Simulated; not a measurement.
Input:

Input for the program:
```yaml
crystal:
  periodic: [false, false, false]
  atoms:
    - {symbol: C, position_ang: [1.55172439, -0.36593125, -0.26613709]}
    - {symbol: C, position_ang: [0.54600894, 0.18961210, 0.33023991]}
    - {symbol: C, position_ang: [-0.84686912, 0.56463304, 0.08257811]}
    - {symbol: O, position_ang: [-1.77911533, -0.15907484, 0.85355442]}
    - {symbol: H, position_ang: [1.53142631, -0.71844430, -1.30129056]}
    - {symbol: H, position_ang: [2.50075130, -0.50905977, 0.22911748]}
    - {symbol: H, position_ang: [-1.08102805, 0.44041096, -0.99804062]}
    - {symbol: H, position_ang: [-1.00545248, 1.61844528, 0.33735971]}
    - {symbol: H, position_ang: [-1.54956355, -1.09449981, 0.82188186]}
basis:
  gaussian:
    orbitals: def2-TZVP
hamiltonian:
  xc: b3lyp
  dispersion: d3bj
magnetization: {spin_polarized: true, initial_magnetization: 1}
relax: {f_tol: 0.002, max_steps: 150}
```

Predict the final energy.

-192.52818 Eh (B3LYP-D3(BJ)/def2-TZVP). The basis has 154 functions.

It need not be the lowest isomer of its formula.
